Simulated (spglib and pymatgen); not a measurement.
# CsMoN3O11 in C2

```cif
data_Cs4Mo4N12O44
_chemical_formula_sum 'Cs4 Mo4 N12 O44'
_space_group_name_H-M_alt 'C2'
_space_group_IT_number 5
_space_group_name_Hall 'C 2y'
_cell_length_a 12.94144
_cell_length_b 8.28509
_cell_length_c 9.97662
_cell_angle_alpha 90.000
_cell_angle_beta 114.445
_cell_angle_gamma 90.000
loop_
_atom_site_label
_atom_site_type_symbol
_atom_site_symmetry_multiplicity
_atom_site_Wyckoff_symbol
_atom_site_fract_x
_atom_site_fract_y
_atom_site_fract_z
_atom_site_occupancy
Cs1 Cs 2 a 0.00000 0.99910 0.00000 1
Cs2 Cs 2 b 0.50000 0.10810 0.50000 1
Mo1 Mo 4 c 0.19660 0.49610 0.21410 1
N1 N 4 c 0.12060 0.19750 0.71560 1
N2 N 4 c 0.32640 0.46480 0.54630 1
N3 N 4 c 0.34560 0.13100 0.08320 1
O1 O 4 c 0.15440 0.31950 0.12460 1
O2 O 4 c 0.09360 0.55290 0.26470 1
O3 O 4 c 0.14400 0.07070 0.80020 1
O4 O 4 c 0.19650 0.23290 0.67070 1
O5 O 4 c 0.03240 0.27140 0.68360 1
O6 O 4 c 0.30980 0.41090 0.40840 1
O7 O 4 c 0.23990 0.06190 0.44210 1
O8 O 4 c 0.09040 0.90600 0.35470 1
O9 O 4 c 0.13630 0.65180 0.04010 1
O10 O 4 c 0.29560 0.00970 0.09410 1
O11 O 4 c 0.38370 0.23910 0.17380 1
```

**Question.** How many optical modes are there at Γ, of which symmetry, and which show in IR and Raman spectra?

**Answer.** Point group 2, 32 atoms in the primitive cell, 96 modes. Γ = 47A + 49B. Acoustic: A + 2B. IR active: 46A + 47B. Raman active: 46A + 47B. Silent: none. (Labels as in phonopy's character tables, standard setting.)

**Question.** State what symmetry allows for the dielectric, piezoelectric and elastic tensors.

**Answer.** 
- Point group: 2
- Centre of inversion: no
- Chiral (Sohncke) group: yes
- Spontaneous polarisation: allowed, components y
- Dielectric tensor: 4 independent; non-zero ε11, ε22, ε33, ε13
- Piezoelectric tensor: 8 independent; non-zero d14, d16, d21, d22, d23, d25, d34, d36
- Elastic tensor: 13 independent; non-zero C11, C12, C13, C15, C22, C23, C25, C33, C35, C44, C46, C55, C66

(Cartesian frame: b along y, a along x; Voigt indices.)

Structure: Materials Project mp-1200253, relaxed with DFT. (spglib and pymatgen; tolerance 0.01 Å.)
